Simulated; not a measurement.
Unnamed-code run on ZnF2 (P4_2/mnm, 6 atoms in the cell): self-consistent single point.

Method: PBEsol, PAW files made with PBE (plane waves; the unnamed code).

```yaml
crystal:
  lattice:
    - [4.76925, 0.00000, 0.00000]
    - [0.00000, 4.76925, 0.00000]
    - [0.00000, 0.00000, 3.17706]
  atoms:
    - { symbol: Zn, position: [0.50000, 0.50000, 0.50000] }
    - { symbol: Zn, position: [0.00000, 0.00000, 0.00000] }
    - { symbol: F, position: [0.69686, 0.69686, 0.00000] }
    - { symbol: F, position: [0.30314, 0.30314, 0.00000] }
    - { symbol: F, position: [0.80314, 0.19686, 0.50000] }
    - { symbol: F, position: [0.19686, 0.80314, 0.50000] }
```

Reference input (self-consistent single point, DFT, PBE, plane waves, PAW files): kpoints.mp_grid.grid = 5 5 7; hamiltonian.xc = pbe; hamiltonian.pseudopotentials = {kind: paw} (the program's default PAW files); scf.occupations.method = fermi_dirac; scf.occupations.width = 0.02 eV. This run's input differs from it in these lines:

Input for the unnamed code:
```diff
@@ -15,3 +15,3 @@
 hamiltonian:
-  xc: pbe
+  xc: pbesol
   pseudopotentials: { paw: { folder: ./paw }, kind: paw }
```

Output (repeated stretches shortened):

```
SCF iter   1: F=—  HF=-9773.003209 eV  |F-HF|=—  |Δ(HF+E_count)|=         —  Δρ=2.06e-1  dr2=1.90e1  ethr=3.10e-3  ⟨swp⟩=6.0  Hψ=3361  notcnv=0
all-band conjugate gradients solve this SCF's bands
preconditioner: auto → Resta (q_TF=auto, 2.583 Å⁻¹)
SCF iter   2: F=—  HF=-9766.774484 eV  |F-HF|=—  |Δ(HF+E_count)|=    6.23e0  Δρ=4.33e-2  dr2=9.33e-1  ethr=3.10e-3  ⟨swp⟩=3.0  Hψ=2151  notcnv=0  defer=42
   [... lines left out ...]
SCF iter   7: F=—  HF=-9766.141615 eV  |F-HF|=—  |Δ(HF+E_count)|=   3.42e-4  Δρ=2.52e-4  dr2=5.21e-5  ethr=4.10e-6  ⟨swp⟩=2.0  Hψ=1372  notcnv=0  defer=42
SCF iter   8: F=—  HF=-9766.141624 eV  |F-HF|=—  |Δ(HF+E_count)|=   9.85e-6  Δρ=4.47e-5  dr2=1.69e-6  ethr=1.00e-7  ⟨swp⟩=2.0  Hψ=1260  notcnv=0  defer=42
SCF iter   9: F=—  HF=-9766.141626 eV  |F-HF|=—  |Δ(HF+E_count)|=   1.95e-6  Δρ=1.49e-5  dr2=1.02e-7  ethr=3.25e-9  ⟨swp⟩=2.0  Hψ=1282  notcnv=0  defer=42
SCF iter  10: F=-9766.141626 eV  HF=-9766.141626 eV  |F-HF|=1.16e-9  |Δ(HF+E_count)|=   5.69e-8  Δρ=1.30e-6  dr2=7.96e-10  ethr=1.92e-10  ⟨swp⟩=10.5  Hψ=3456  notcnv=0
SCF 1 converged in 10 iterations: F = -9766.141626 eV  dr2 = 7.96e-10
Free energy (F): -9766.141626 eV
Internal energy: -9766.141626 eV  (E = F + TS)
E sigma→0 (E₀):  -9766.141626 eV
Fermi energy:    4.655827 eV
--- Forces (eV/Å), atoms counted from 1 ---
  atom   1  Zn    -0.00000000    -0.00000000    -0.00000000
  atom   2  Zn     0.00000000    -0.00000000    -0.00000000
  atom   3  F     -0.06416308    -0.06416308     0.00000000
  atom   4  F      0.06416308     0.06416308    -0.00000000
  atom   5  F      0.06416308    -0.06416308     0.00000000
  atom   6  F     -0.06416308     0.06416308    -0.00000000
--- Stress (GPa, compression-positive) ---
       -3.658874       0.000000       0.000000
        0.000000      -3.658874       0.000000
        0.000000       0.000000      -4.839308
  P = ⅓ Tr σ = -4.0524 GPa (-40.524 kbar)
  The stress holds the Pulay correction. Without it, at fixed plane waves, as pw.x and ABINIT print it: P = -4.6094 GPa
```

The run converged in 10 iterations. Against the reference run the pressure goes from 1.12 to -4.05 GPa, the largest force goes from 0.038 to 0.091 eV/Å and the gap on the mesh goes from 3.495 to 3.354 eV.

The starting cell comes from a database of computed structures (which also holds hypothetical and non-ambient phases and stackings), without a prior relaxation at this level. Its lattice was rescaled by a random factor within 2.5 % of one. With a pressure of about -4 GPa the cell is away from its equilibrium volume at this level. The unnamed code's pressure includes its estimate of the finite-basis (Pulay) stress. Without the estimate this run gives -4.61 GPa.
